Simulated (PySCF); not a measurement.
Gas-phase reaction: SiN + 2 H₂SiNH ⇌ SiH₂(NH₂)₂ + Si₂N

Computed with PySCF (xtb for GFN2) and rigid-rotor harmonic-oscillator thermochemistry at 1 bar. † marks an energy on the PBE0/def2-TZVP geometry and frequencies; other levels use their own. 6-31G* has spherical d functions here. Open shells (unrestricted): SiN (multiplicity 2), Si₂N (multiplicity 2); the rest are closed-shell singlets. GFN2 has no spin-polarisation term. Spin-orbit splitting is ignored; it lowers the true energy and changes the entropy of Si₂N. B3LYP is the form with VWN-RPA correlation. H₂SiNH, SiH₂(NH₂)₂: computed as isolated molecules; such fragments, hydroxides, amides, oligomers or adducts are transient or little studied in the gas.

```csv
level,"ΔH°(298 K), kJ"
B3LYP/6-31G*,[?]
BLYP/def2-TZVP†,[?]
GFN2-xTB,-159
PBE/def2-TZVP†,-548
PBE0/def2-QZVP†,-596
LDA/def2-TZVP†,-613
ωB97M-V/def2-TZVP†,[?]
```

Question: What belongs in the gaps?

Answer: 
- B3LYP/6-31G*, ΔH°(298 K), kJ: -565
- BLYP/def2-TZVP†, ΔH°(298 K), kJ: -515
- ωB97M-V/def2-TZVP†, ΔH°(298 K), kJ: -592
